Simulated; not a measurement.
Input for the program: R-B3LYP-D3(BJ)/def2-TZVP on C5H6O2 (SMILES OCc1ccco1).

Input for the program:
```yaml
crystal:
  periodic: [false, false, false]
  atoms:
    - {symbol: O, position_ang: [2.24633881, 0.31798452, -0.83681371]}
    - {symbol: C, position_ang: [1.61469561, -0.24745886, 0.29163381]}
    - {symbol: C, position_ang: [0.13538996, -0.11089416, 0.13627031]}
    - {symbol: C, position_ang: [-0.63961574, 0.94774558, -0.23284231]}
    - {symbol: C, position_ang: [-1.97763989, 0.48408439, -0.20462426]}
    - {symbol: C, position_ang: [-1.91333317, -0.81679318, 0.18285681]}
    - {symbol: O, position_ang: [-0.63735052, -1.18790440, 0.38892307]}
    - {symbol: H, position_ang: [3.20081451, 0.24789700, -0.72934692]}
    - {symbol: H, position_ang: [1.94118023, 0.26880707, 1.20916799]}
    - {symbol: H, position_ang: [1.85411377, -1.31556228, 0.38984633]}
    - {symbol: H, position_ang: [-0.29554075, 1.92482968, -0.50009623]}
    - {symbol: H, position_ang: [-2.85864102, 1.04532184, -0.43932715]}
    - {symbol: H, position_ang: [-2.67041180, -1.55805721, 0.34435226]}
basis:
  gaussian:
    orbitals: def2-TZVP
hamiltonian:
  xc: b3lyp
  dispersion: d3bj
relax: {f_tol: 0.003, max_steps: 120}
scf: {lower_state_search: off}
```

Task: What total energy does the run end on?

Result: -344.7090 hartree.

Task: How many basis functions does it have, and what does it roughly cost on one machine?

Result: 253 functions; very roughly 10 core-minutes.
